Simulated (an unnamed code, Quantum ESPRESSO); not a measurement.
# S on fcc sites of Ag(111): the work function of the upper face at a withheld member of a series

How the rows were computed: Quantum ESPRESSO 7.5, PBE, GBRV ultrasoft. Slabs of 3 layers, covered on the upper face; adsorbates and the top layer relax in a periodic cell, the rest is held (the clean slab relaxes both outer layers); a run under open boundaries (ESM, bc1) gives both vacuum levels. Cells of one to 9 surface sites carry the coverages, on meshes of like density; cold smearing of 0.02 Ry. The slabs take the lattice constants of the bulk relaxed by the same program. The series steps the coverage.

```tsv
coverage	work function of the upper face (eV)
0 ML	4.556
0.1111 ML	4.996
0.1667 ML	5.317
0.25 ML	5.538
0.3333 ML	5.883
0.5 ML	5.999
0.6667 ML	5.844
0.75 ML	5.635
```

To predict: What is the work function of the upper face at 1 ML?

**Worked estimate.** The rows at 0.6667 ML and 0.75 ML give a slope of (5.635 − (5.844))/(0.75 − (0.6667)) = −2.509, so a straight line gives 5.008 eV. A parabola through these and the row at 0.5 ML gives 4.481 eV.

**Check.** 5.899 eV. The line misses by −0.891 and the parabola by −1.418 eV. Neither catches the point well; the series is not smooth on this step.

Caveats: Thin slabs, one site and one ordered pattern a coverage; no reconstruction or subsurface sites; meshes differ a little between cells.

Wall times in the study that this comes from, which may hold more runs than are used here (Quantum ESPRESSO's pw.x, PBE, 3 to 28 atoms, k-mesh 3×3×1 to 9×9×1, cutoff 40 Ry), all on 16 MPI ranks of Arm Neoverse V2, shared host:

| run | runs | wall time |
| --- | --- | --- |
| relaxation of atoms | 9 | 4.2 s to 33 min each |
| SCF | 9 | 11 s to 12 min each |

[Logs are printed without paths, hosts, clocks, repeated set-up lines and the standing remarks that a program may print on its own settings, such as how far it seeks lower states.]
